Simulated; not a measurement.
# What ZrSnO3 in Imma, a phase reached by a soft mode distorts into

Which phase does ZrSnO3 in Imma, a phase reached by a soft mode fall into along its unstable mode, and how much energy does it gain?

Method: DFT PBEsol, scalar-relativistic, plane waves, PAW; PAW set soft_1.

The structure was built from a prototype and need not be the compound's stable phase.

## Step 1: The starting structure

The structure is orthorhombic, space group Imma (No. 74). Conventional cell: a = 5.749 Å, b = 8.039 Å, c = 5.970 Å, α = 90.00°, β = 90.00°, γ = 90.00°. Nearest to Sn lie 4 O at 2.42 Å. Zr has 6 O at 2.06 to 2.13 Å nearest. Nearest to O lie 2 Zr at 2.06 Å. Nearest to O lie 2 Zr at 2.13 Å and 2 Sn at 2.42 Å. Farther neighbours and most contacts between anions are not listed.

## Step 2: Zone-centre response

This phase was reached earlier by freezing in an unstable mode of a structure of higher symmetry and relaxing. Its zone-centre modes can show that it is still unstable.

The input, input.yaml:

```yaml
crystal:
  lattice:
    - [-2.8743511613, 4.019275235, 2.9850300002]
    - [2.8743511613, -4.019275235, 2.9850300002]
    - [2.8743511613, 4.019275235, -2.9850300002]
  atoms:
    - { symbol: Sn, position: [0.702480107, 0.952480107, 0.75] }
    - { symbol: Sn, position: [0.297519893, 0.047519893, 0.25] }
    - { symbol: Zr, position: [0.0, 0.5, 0.5] }
    - { symbol: Zr, position: [0.5, 0.5, 0.0] }
    - { symbol: O, position: [0.8248841839, 0.5748841839, 0.25] }
    - { symbol: O, position: [0.1751158161, 0.4251158161, 0.75] }
    - { symbol: O, position: [0.3091393327, 0.5, 0.3091393327] }
    - { symbol: O, position: [0.6908606673, 0.5, 0.6908606673] }
    - { symbol: O, position: [0.6908606673, 0.0, 0.1908606673] }
    - { symbol: O, position: [0.3091393327, 0.0, 0.8091393327] }
kpoints:
  mp_grid: { grid: [8, 8, 8] }
hamiltonian:
  xc: pbesol
  pseudopotentials: { kind: paw, paw: { folder: soft_1 }, xc_functional: pbe }
scf:
  occupations: { method: fixed }
output:
  eigenvalues: true
phonons:
  method: dfpt
  dielectric: true
  rigid_motions: translations
```

On the command line:

```
dft run input.yaml --threads 8 --pin off --max-ram 16384MiB --backend cpu --events-out ev --progress --plain --runs-dir out
```

Numbers of over 12 decimals in the logs are rounded to 6 here.

Output:

```text
Engine: dft, x86_64-unknown-linux-gnu
Pseudopotentials: kind: paw
Pseudopotential: Sn, paw, valence charge 14, recommended cutoff 420 eV (normal), soft_1/Sn.paw
Pseudopotential: Zr, paw, valence charge 12, recommended cutoff 420 eV (normal), soft_1/Zr.paw
Pseudopotential: O, paw, valence charge 6, recommended cutoff 420 eV (normal), soft_1/O.paw
Functional definition: PBEsol
  exchange = pbesol_x
  correlation = pbesol_c
Crystal: 10 atoms, lattice volume = 137.942 Å³
Basis set: ecut = 420 eV, 2717 PW (Γ), exchange–correlation on 80×80×80 points (8 copies of the dense FFT grid, shifted against one another)
Bands: 54, of which v1, the nominal top of the filled ones, is band 44 counted from 1 (43 counted from 0)
Symmetry: 8 space group operations
k-points: 260 of 512 (irreducible under 1 space group operation, time reversal used)
Non-local potential: Sn, projectors of the file, l = 0: 2, l = 1: 2, l = 2: 2, l = 3: 1
Non-local potential: Zr, projectors of the file, l = 0: 3, l = 1: 2, l = 2: 2, l = 3: 1
Non-local potential: O, projectors of the file, l = 0: 2, l = 1: 2, l = 2: 1
PAW form: soft (Blöchl's): semilocal exchange-correlation on the pseudo side does not see the compensation charge
PAW frozen core: Sn, regenerated for the run's functional, and the local potential with it (the file was generated under x = pbe(κ = 0.804, μ = 0.219515), c = pbe(β = 0.066725))
PAW frozen core: Zr, regenerated for the run's functional, and the local potential with it (the file was generated under x = pbe(κ = 0.804, μ = 0.219515), c = pbe(β = 0.066725))
PAW frozen core: O, regenerated for the run's functional, and the local potential with it (the file was generated under x = pbe(κ = 0.804, μ = 0.219515), c = pbe(β = 0.066725))
PAW one-centre angular grid: Sn, 590 points (default); XC on 64 Gauss nodes
PAW one-centre angular grid: Zr, 590 points (default); XC on 64 Gauss nodes
PAW one-centre angular grid: O, 110 points (default); XC on 64 Gauss nodes
Initial density: superposition of atomic densities (chi_scale 0.1, normalization cell, long waves kept (reshape's long-wave potential 0.00 eV rms))
Initial wavefunctions: pseudopotential atomic-orbital guess
Functional: x = pbesol(κ = 0.804, μ = 0.123457), c = pbesol(β = 0.046)
SCF iter   1: F=—  HF=-23532.018583 eV  |F-HF|=—  |Δ(HF+E_count)|=         —  Δρ=4.94e-2  dr2=3.25e0  ethr=3.10e-3  ⟨swp⟩=4.7  Hψ=46533  notcnv=0  defer=1841
preconditioner: auto → Resta (q_TF=auto, 2.531 Å⁻¹)  ε∞=3.9  [insulator: Δε(μ)=1.381 eV  Ē_g=16.893 eV  n_scr=34 (ndim 8)  ℏωp=29.0 eV  f_vac=0.000  ε∞_Penn≈3.9]
SCF iter   2: F=—  HF=-23531.469116 eV  |F-HF|=—  |Δ(HF+E_count)|=   5.49e-1  Δρ=2.63e-2  dr2=9.46e-1  ethr=3.10e-3  ⟨swp⟩=2.0  Hψ=18012  notcnv=0  defer=1587
SCF iter   3: F=—  HF=-23531.380197 eV  |F-HF|=—  |Δ(HF+E_count)|=   8.89e-2  Δρ=1.97e-2  dr2=4.06e-1  ethr=1.07e-3  ⟨swp⟩=2.3  Hψ=20874  notcnv=0  defer=1963
SCF iter   4: F=—  HF=-23531.300658 eV  |F-HF|=—  |Δ(HF+E_count)|=   7.95e-2  Δρ=3.19e-3  dr2=1.17e-2  ethr=4.62e-4  ⟨swp⟩=2.0  Hψ=21483  notcnv=0  defer=1867
SCF iter   5: F=—  HF=-23531.303233 eV  |F-HF|=—  |Δ(HF+E_count)|=   2.58e-3  Δρ=1.80e-3  dr2=4.18e-3  ethr=1.33e-5  ⟨swp⟩=2.1  Hψ=19729  notcnv=0  defer=2079
SCF iter   6: F=—  HF=-23531.302684 eV  |F-HF|=—  |Δ(HF+E_count)|=   5.49e-4  Δρ=5.08e-4  dr2=2.88e-4  ethr=4.75e-6  ⟨swp⟩=2.0  Hψ=19618  notcnv=0  defer=2078
SCF iter   7: F=—  HF=-23531.302803 eV  |F-HF|=—  |Δ(HF+E_count)|=   1.19e-4  Δρ=1.08e-4  dr2=2.06e-5  ethr=3.28e-7  ⟨swp⟩=2.0  Hψ=18862  notcnv=0  defer=1370
SCF iter   8: F=—  HF=-23531.302812 eV  |F-HF|=—  |Δ(HF+E_count)|=   8.39e-6  Δρ=2.59e-5  dr2=1.12e-6  ethr=2.35e-8  ⟨swp⟩=2.0  Hψ=22457  notcnv=0  defer=805
SCF iter   9: F=—  HF=-23531.302812 eV  |F-HF|=—  |Δ(HF+E_count)|=   3.58e-9  Δρ=4.35e-6  dr2=2.21e-8  ethr=1.28e-9  ⟨swp⟩=2.0  Hψ=23380  notcnv=0  defer=781
SCF iter  10: F=—  HF=-23531.302812 eV  |F-HF|=—  |Δ(HF+E_count)|=   9.11e-9  Δρ=1.14e-6  dr2=2.23e-9  ethr=2.51e-11  ⟨swp⟩=2.0  Hψ=23348  notcnv=0  defer=781
SCF iter  11: F=—  HF=-23531.302812 eV  |F-HF|=—  |Δ(HF+E_count)|=  4.07e-10  Δρ=3.46e-7  dr2=2.00e-10  ethr=2.53e-12  ⟨swp⟩=2.0  Hψ=22676  notcnv=0  defer=781
SCF iter  12: F=-23531.302812 eV  HF=-23531.302812 eV  |F-HF|=7.28e-12  |Δ(HF+E_count)|=  2.18e-11  Δρ=1.31e-7  dr2=2.19e-11  ethr=1.00e-12  ⟨swp⟩=14.2  Hψ=85906  notcnv=0
SCF 1 converged in 12 iterations: F = -23531.302812 eV  dr2 = 2.19e-11
  greatest PAW one-centre occupation: 0.996 electrons in one spin orbital (limit 2), on the Zr atom at site 3 (counted from 0), in its partial waves of l = 0
NSCF: frozen V_eff on 4 k-points
DFPT response loops at Γ: preconditioner auto → Resta (q_TF=auto, 2.531 Å⁻¹)  ε∞=6.8 (no band partly filled); β = 1.00, the filter's whole step (`scf.mixing.beta` (0.50) is not read by the response loops at its default; to damp them type it under 1.00, their step now; it binds the ground state too); Broyden in place of MSR1
── the response to a field inside a basis, on 8×8×8 k-points: an SCF that follows is theirs, and a resumed run solves both again ──
Bands: 45, of which v1, the nominal top of the filled ones, is band 44 counted from 1 (43 counted from 0)
k-points: 94 of 512
Initial density: handed on by an earlier stage of this run
Initial wavefunctions: pseudopotential atomic-orbital guess (no wavefunctions were taken with the density)
Eigensolver: Dense (94 Hₖ)
SCF iter   1: F=—  HF=-23531.152829 eV  |F-HF|=—  |Δ(HF+E_count)|=         —  Δρ=5.26e-4  dr2=1.02e-4  ethr=1.00e-1
preconditioner: auto → Resta (q_TF=auto, 2.531 Å⁻¹)  ε∞=4.5  [insulator: Δε(μ)=1.455 eV  Ē_g=15.380 eV  n_scr=34 (ndim 8)  ℏωp=29.0 eV  f_vac=0.000  ε∞_Penn≈4.5]
SCF iter   2: F=—  HF=-23531.152924 eV  |F-HF|=—  |Δ(HF+E_count)|=   9.49e-5  Δρ=2.78e-4  dr2=3.66e-5  ethr=1.16e-7
SCF iter   3: F=—  HF=-23531.152969 eV  |F-HF|=—  |Δ(HF+E_count)|=   4.49e-5  Δρ=1.34e-4  dr2=1.43e-5  ethr=4.16e-8
SCF iter   4: F=—  HF=-23531.152967 eV  |F-HF|=—  |Δ(HF+E_count)|=   1.79e-6  Δρ=1.68e-5  dr2=2.06e-7  ethr=1.63e-8
SCF iter   5: F=-23531.152968 eV  HF=-23531.152968 eV  |F-HF|=4.69e-8  |Δ(HF+E_count)|=   1.76e-7  Δρ=7.39e-6  dr2=6.40e-8  ethr=2.34e-10
SCF 1 converged in 5 iterations: F = -23531.152968 eV  dr2 = 6.40e-8
DFPT response loops at Γ: preconditioner auto → Resta (q_TF=auto, 2.531 Å⁻¹)  ε∞=6.4 (no band partly filled); β = 1.00, the filter's whole step (`scf.mixing.beta` (0.50) is not read by the response loops at its default; to damp them type it under 1.00, their step now; it binds the ground state too); Broyden in place of MSR1
SCF converged after 12 iterations
Free energy (F): -23531.302812 eV
Harris-Foulkes:  -23531.302812 eV  (|F-HF|=7.28e-12)
Internal energy: -23531.302812 eV  (E = F + TS)
E sigma→0 (E₀):  -23531.302812 eV
Fermi energy:    10.401245 eV
--- Per-component energies (eV) ---
  E_band       = -353.767546
  E_kinetic    = 1974.055634
  E_local      = -5013.824433  (includes V_loc(G=0)·N_el)
  E_nonlocal   = 756.803830
  E_hartree    = 2044.678768
  E_xc         = -984.494169
  E_vxc        = -1073.968651  (∫ρ·V_xc dr)
  E_paw        = -15345.493599  (= ΣΔE_a)
  E_vpaw       = -1086.196442  (= ΣTr[D̂ρ^β])
  E_aug_tail   = 0.005029  (compensation charges beyond the density's cutoff)
  E_ewald      = -6964.146720
  E_core_change = 1.112849  (= ΣΔE_core)
  E_smearing   = -0.000000  (= −TS)
  E_closure    = 0.000000  (closes the sum)
  Σ components = -23531.302812   (vs F -23531.302812, Δ=0.00e0)
--- Band table (eV; the first three rows and the last of 260) ---
  k-point 0: bands = [... 40 lower, 8.8051, 9.0157, 9.1515, 9.5376, 12.6114, 13.1051, 13.1204, 15.3104, ... 6 higher]
  k-point 1: bands = [... 40 lower, 8.7152, 8.8440, 9.2717, 9.5497, 12.7865, 13.2380, 13.2545, 15.1117, ... 6 higher]
  k-point 2: bands = [... 40 lower, 8.6084, 8.7094, 9.4229, 9.6493, 13.2003, 13.5008, 13.5358, 14.2892, ... 6 higher]
  k-point 259: bands = [... 40 lower, 8.4583, 8.8392, 9.7826, 10.1778, 11.7037, 12.8779, 13.9369, 14.2751, ... 6 higher]
--- Phonons (Γ-DFPT): 12 representative perturbations + reference, on 260 of 512 k-points (Σ response iterations 47) ---
  k mesh reduced under 1 symmetry operation, with k and −k counted as one. Each operation leaves every solved perturbation unchanged. A smaller set is not considered because the run solves the response to a homogeneous field
  ASR residual: 7.480e-5 → 0.000e0 eV/Å²; symmetrization residual: 6.306e-6 eV/Å²
  ASR residual per site (eV/Å²): 3.97e-5 3.97e-5 3.03e-5 3.03e-5 5.96e-5 5.96e-5 7.48e-5 7.48e-5 7.48e-5 7.48e-5
  Γ frequencies (cm⁻¹): -121.25 0.00 0.00 0.00 22.84 71.90 79.82 91.15 96.37 144.83 161.40 161.98 166.10 167.23 173.60 229.82 245.67 249.43 261.11 283.09 289.19 299.01 321.45 341.80 439.20 442.67 491.79 518.83 536.90 762.19
  ε∞ (high-frequency dielectric tensor):
        6.780388    -0.000000     0.000000
       -0.000000     7.549155     0.000000
        0.000000     0.000000     6.817583
  softest optical mode at Γ: -121.25 cm⁻¹; the repairs (sum rule, projections) moved no ω² at Γ by more than (2.14 cm⁻¹)²
  Born effective charges Z* (e; rows j = field, columns β = displacement):
    site 0:
         4.17008   -0.00000    0.00000
        -0.00000    3.10468    0.00000
        -0.00000    0.00000    3.57214
    site 1:
         4.17008   -0.00000    0.00000
        -0.00000    3.10468    0.00000
        -0.00000    0.00000    3.57214
    site 2:
         5.23717    0.00000   -0.00000
         0.00000    7.23490    0.77389
         0.00000    0.72615    5.68229
    site 3:
         5.23717    0.00000   -0.00000
         0.00000    7.23490   -0.77389
         0.00000   -0.72615    5.68229
    site 4:
        -2.22179   -0.00000   -0.00000
        -0.00000   -5.14596   -0.00000
         0.00000   -0.00000   -2.48932
    site 5:
        -2.22179   -0.00000   -0.00000
        -0.00000   -5.14596   -0.00000
         0.00000   -0.00000   -2.48932
    site 6:
        -3.59273    0.00000    0.51416
         0.00000   -2.59681   -0.00000
         0.86549   -0.00000   -3.38256
    site 7:
        -3.59273    0.00000    0.51416
         0.00000   -2.59681   -0.00000
         0.86549   -0.00000   -3.38256
    site 8:
        -3.59273    0.00000   -0.51416
         0.00000   -2.59681   -0.00000
        -0.86549   -0.00000   -3.38256
    site 9:
        -3.59273    0.00000   -0.51416
         0.00000   -2.59681   -0.00000
        -0.86549   -0.00000   -3.38256
  Z* charge neutrality: 1.308e-2 e pre-enforcement
  solved inside a basis spanned on kpoints, on 8×8×8 k-points, its susceptibility summed on 12×14×12: ε∞ is read to err by 3.2e-2, Z* by 2.9e-2 e (field_mesh: kpoints solves on kpoints); Z* is corrected for what the basis lacks
  optical modes at Γ without the LO–TO term, one row a degenerate level:
      ω (cm⁻¹)  modes    IR ((D/Å)²/amu)
       -121.25      1            58.5683
         22.84      1            36.6025
         71.90      1             0.0000
         79.82      1             0.0000
         91.15      1             0.0000
         96.37      1            18.0545
        144.83      1             0.9051
[...]
optical modes at Γ + LO–TO along q̂ = [1.0000, 0.0000, 0.0000]:
      ω (cm⁻¹)  modes    IR ((D/Å)²/amu)
[...]
optical modes at Γ + LO–TO along q̂ = [0.0000, 1.0000, 0.0000]:
      ω (cm⁻¹)  modes    IR ((D/Å)²/amu)
[...]
optical modes at Γ + LO–TO along q̂ = [0.0000, 0.0000, 1.0000]:
      ω (cm⁻¹)  modes    IR ((D/Å)²/amu)
[...]
261.82      1             2.5346
        283.09      1             2.6316
        299.01      1             0.0000
        317.26      1             0.5895
        341.80      1             0.0000
        379.89      1            17.2521
        439.20      1            31.2502
        442.67      1            44.3632
        518.83      1             0.0000
        536.90      1             0.0000
        617.03      1            88.7675
        762.19      1             0.0000
```

Elapsed: 5.2 min, on 8 threads of Intel Xeon 6975P-C (Granite Rapids), shared host; peak memory 7.5 GiB; 37 min of CPU time.

In the SCF lines HF is the Harris–Foulkes energy and dr2 the Hartree energy of the density residual, in eV; the loop may stop once dr2 is under the threshold and the program's other checks hold. Hψ counts applications of the Hamiltonian.

This step gave:

| Quantity | Value |
| --- | --- |
| gap on the k-mesh | 1.302 eV |
| volume per atom | 13.79 Å³ |
| sum-rule residual before enforcement | 7.48e-5 eV/Å² |
| miss of the charge sum rule | 0.01308 e |
| estimated error of the dielectric tensor | 0.03204 |
| estimated error of the Born charges | 0.02909 e |
| point group | mmm |
| highest optical mode at the zone centre (no LO-TO term) | 762.2 cm⁻¹ |
| lowest optical zone-centre mode | -121.2 cm⁻¹ |
| mean high-frequency dielectric constant | 7.049 |
| largest Born charge (third of the trace) | 6.051 e |
| top of the zone-centre spectrum with the field | 762.2 cm⁻¹ |

Without the LO-TO term. Patterns of degenerate modes are one choice out of their space. Modes at Γ, with each element's share of the kinetic energy (negative means imaginary):

```
mode  frequency (cm⁻¹)  symmetry  Sn %  Zr %  O %
   1            -121.2       B3u    33     1   66
   2               0.0  acoustic    46    35   19
   3               0.0  acoustic    46    35   19
   4               0.0  acoustic    46    35   19
   5              22.8       B1u    37    10   52
   6              71.9       B2g    91     0    9
   7              79.8       B3g    96     0    4
   8              91.2        Ag    95     0    5
   9              96.4       B2u    45    30   25
  10             144.8       B3u     0     0  100
  11             161.4       B1g     0     0  100
  12             162.0       B3u    21    61   19
  13             166.1       B2g     5     0   95
  14             167.2       B2u     0    41   59
  15             173.6       B1u    15    63   23
  16             229.8        Au     0    15   85
  17             245.7        Au     0    85   15
  18             249.4       B3g     4     0   96
  19             261.1        Ag     3     0   97
  20             283.1       B2u     8    92    0
  21             289.2       B1u     2    16   83
  22             299.0       B2g     4     0   96
  23             321.4       B1u     0    74   26
  24             341.8        Ag     1     0   99
  25             439.2       B3u     0     3   97
  26             442.7       B2u     0     3   97
  27             491.8       B1u     0     2   98
  28             518.8       B1g     0     0  100
  29             536.9       B3g     0     0  100
  30             762.2       B3g     0     0  100
```

Displacements in mode 1 (-121.2 cm⁻¹), the largest set to 1:
```
Sn1 -0.36  0.00  0.00
Sn2 -0.36  0.00  0.00
Zr3  0.07  0.00  0.00
Zr4  0.07  0.00  0.00
O5   1.00  0.00  0.00
O6   1.00  0.00  0.00
O7   0.64  0.00  0.25
O8   0.64  0.00  0.25
O9   0.64  0.00 -0.25
O10  0.64  0.00 -0.25
```

Displacements in mode 15 (173.6 cm⁻¹), the largest set to 1:
```
Sn1  0.00  0.00 -0.35
Sn2  0.00  0.00 -0.35
Zr3  0.00  0.29  0.77
Zr4  0.00 -0.29  0.77
O5   0.00  0.00 -1.00
O6   0.00  0.00 -1.00
O7  -0.19  0.00 -0.39
O8  -0.19  0.00 -0.39
O9   0.19  0.00 -0.39
O10  0.19  0.00 -0.39
```

Before it was imposed, the acoustic sum rule was missed by 7.5e-5 eV/Å² and the charge sum rule by 0.013 e. Small misses are needed for a sound result but don't prove that mesh and cutoff are converged. The lowest optical mode is imaginary, 121.2i cm⁻¹, so the energy falls along it.

## Step 3: The mode frozen in, largest atomic shift 0 Å

The mode followed lies at Γ with frequency 121.3i cm⁻¹, the softest among the wavevectors solved. At small amplitude the distorted cell has space group no. 46 by a symmetry search on the positions. The undistorted cell that holds it gives the zero of energy on the same k mesh.

input.yaml, as its differences from that of step 2:

```diff
@@ -15,3 +15,3 @@
     - { symbol: O, position: [0.6908606673, 0.0, 0.1908606673] }
-    - { symbol: O, position: [0.3091393327, 0.0, 0.8091393327] }
+    - { symbol: O, position: [0.3091393327, 1.0, 0.8091393327] }
 kpoints:
@@ -22,8 +22,6 @@
 scf:
-  occupations: { method: fixed }
+  occupations: { method: gaussian, width: 0.02 }
 output:
+  forces: true
+  stress: true
   eigenvalues: true
-phonons:
-  method: dfpt
-  dielectric: true
-  rigid_motions: translations
```

Output:

```text
[...]
Crystal: 10 atoms, lattice volume = 137.942 Å³
Basis set: ecut = 420 eV, 2717 PW (Γ), exchange–correlation on 80×80×80 points (8 copies of the dense FFT grid, shifted against one another)
Bands: 54, of which v1, the nominal top of the filled ones, is band 44 counted from 1 (43 counted from 0)
Symmetry: 8 space group operations
[...]
k-points: 95 of 512
[...]
k-point 0: bands = [... 40 lower, 8.8051, 9.0157, 9.1515, 9.5376, 12.6114, 13.1052, 13.1204, 15.3104, ... 5 higher]
  k-point 1: bands = [... 40 lower, 8.7152, 8.8440, 9.2717, 9.5497, 12.7866, 13.2380, 13.2545, 15.1118, ... 5 higher]
  k-point 2: bands = [... 40 lower, 8.6084, 8.7094, 9.4229, 9.6493, 13.2003, 13.5009, 13.5358, 14.2893, ... 5 higher]
  k-point 94: bands = [... 40 lower, 8.4584, 8.8393, 9.7826, 10.1778, 11.7037, 12.8780, 13.9370, 14.2751, ... 5 higher]
[key lines of the parts left out:]
SCF converged after 8 iterations
Free energy (F): -23531.302812 eV
Fermi energy:    11.052560 eV
P = ⅓ Tr σ = -0.0018 GPa (-0.018 kbar)
```

Run time: 2.7 s. Hardware: 8 threads; peak memory 0.98 GiB.

Numbers from this step:

- pressure: -0.001785 GPa
- energy from the undistorted cell: 0 meV/atom

At this level the gap is 1.30 eV on the k-mesh of the self-consistent run, which can miss the band edges.

[end of part 1 of 3]

[Logs are printed without paths, hosts, clocks, repeated set-up lines and the standing remarks that a program may print on its own settings, such as how far it seeks lower states.]

[Hosts, paths, dates, database ids (printed as entryN), source tags and the programs' standing remarks are cut or masked in the printed files.]
